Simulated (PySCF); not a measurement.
Gas-phase reaction: 2 InHCl2 + H2O2 = 2 InH2Cl + O2 + Cl2

Method: PySCF energies plus ideal-gas RRHO corrections (1 bar). † marks an energy on the PBE0/def2-TZVP geometry and frequencies; other levels use their own. CCSD(T) freezes the core. Open shells (unrestricted): O2 (multiplicity 3); the rest are closed-shell singlets. In: scalar-relativistic def2 core potential, no spin-orbit coupling. InHCl2, InH2Cl: computed as isolated molecules; such fragments, hydroxides, amides, oligomers or adducts are transient or little studied in the gas. CCSD(T) isn't extrapolated to the basis-set limit.

| level | ΔH°(298 K), kJ |
|---|---|
| BLYP/def2-TZVP† | 444 |
| CCSD(T)/def2-SVP† | [?] |
| PBE/def2-SVP | 461 |
| PBE/def2-TZVP† | 459 |
| PBE0/def2-QZVP† | [?] |
| LDA/def2-TZVP† | [?] |

Fill in the missing entries.


- CCSD(T)/def2-SVP†, ΔH°(298 K), kJ: 494
- PBE0/def2-QZVP†, ΔH°(298 K), kJ: 485
- LDA/def2-TZVP†, ΔH°(298 K), kJ: 507
